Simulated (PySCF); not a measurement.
Gas-phase reaction: GeH4 + Ge3H8 ⇌ 4 GeH3

Energies from PySCF, thermal terms from the rigid-rotor harmonic-oscillator model, ideal gas at 1 bar. † marks an energy on the PBE0/def2-TZVP geometry and frequencies; other levels use their own. MP2 freezes the core. Open shells (unrestricted): GeH3 (multiplicity 2); the rest are closed-shell singlets. Ge: all electrons, no relativistic terms. GeH3: computed as isolated molecules; such fragments, hydroxides, amides, oligomers or adducts are transient or little studied in the gas. MP2 isn't extrapolated to the basis-set limit.

```csv
level,"ΔH°(298 K), kJ"
M06-2X/def2-TZVP†,530
MP2/def2-TZVPP†,___
PBE/def2-SVP,___
PBE0/def2-QZVP†,569
ωB97M-V/def2-TZVP†,584
ωB97X-V/def2-TZVP†,___
```

What belongs in the gaps?


- MP2/def2-TZVPP†, ΔH°(298 K), kJ: 606
- PBE/def2-SVP, ΔH°(298 K), kJ: 574
- ωB97X-V/def2-TZVP†, ΔH°(298 K), kJ: 611
